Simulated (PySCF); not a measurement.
CF3I, charge +1, multiplicity 2. Atoms are numbered in the order given.

```xyz
5

F     -1.7185    -1.2316     0.0000
C     -1.3789    -0.0003     0.0000
F     -1.6763     0.6255    -1.0761
F     -1.6763     0.6255     1.0761
I      1.0172    -0.0033     0.0000
```
Charge +1, spin multiplicity 2.

Geometry: PBE0-D3(BJ)/def2-SVP. A frequency run showed that this geometry is not a minimum. The multiplicity is an assumed one; other spin states were not compared. The def2 effective core potentials stand for the cores of I; spin–orbit coupling is left out.

These are CAM-B3LYP/def2-TZVP (PySCF) values and carry that method's errors.

ESP charges are fitted to the potential on shells at 1.4 to 2.0 van der Waals radii. Atomic charges (e):

| atom | Mulliken | ESP fit | Löwdin | Mulliken spin |
|---|---|---|---|---|
| F1 | -0.02 | 0.05 | 0.35 | 0.00 |
| C2 | 0.50 | 0.18 | -0.85 | -0.04 |
| F3 | -0.03 | 0.05 | 0.34 | 0.00 |
| F4 | -0.03 | 0.05 | 0.34 | 0.00 |
| I5 | 0.58 | 0.66 | 0.83 | 1.04 |

Computed Mayer and Wiberg (Löwdin basis) orders of the bonds:
```tsv
bond	Mayer	Wiberg
F1–C2	1.28	1.99
C2–F3	1.26	1.98
C2–F4	1.26	1.98
C2–I5	0.76	1.03
```
